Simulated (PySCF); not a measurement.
C4H5ClSi. Atoms are numbered in the order given.

```xyz
11

C     -3.4729    -0.9365     1.0640
C     -2.6354    -1.4980     0.1751
C     -1.3323    -1.0087    -0.1178
C     -0.2089    -0.6044    -0.3843
Si     1.4608     0.0073    -0.7716
Cl     1.8845     1.6835     0.3851
H     -3.1907    -0.0447     1.6291
H     -4.4629    -1.3620     1.2437
H     -2.9486    -2.3931    -0.3762
H      2.4703    -1.0361    -0.4611
H      1.5407     0.3999    -2.2011
```

Coordinates come from a B3LYP-D3(BJ)/def2-SVP optimisation. This is a generated structure with no PubChem entry under its InChIKey; it may be hypothetical.

The numbers are results of PySCF with B3LYP/def2-TZVP, not measurements.

The molecule is in vacuum.

Estimate the frontier levels, gap, dipole moment and polarisability. (An estimate is asked for; the answer gives what the named calculation found.)


```yaml
highest_occupied_level: -7.19 eV
lowest_empty_level: -1.78 eV
orbital_gap: 5.41 eV
dipole_moment: 2.28 D
quadrupole, principal values (traceless, Buckingham form, about the centre of nuclear charge): -6.72, -2.42, 9.14 D·Å
mean_static_polarisability: 90.1 bohr³ (13.35 Å³)
polarisability_principal_values: 55.7, 77.2, 137.4 bohr³
```
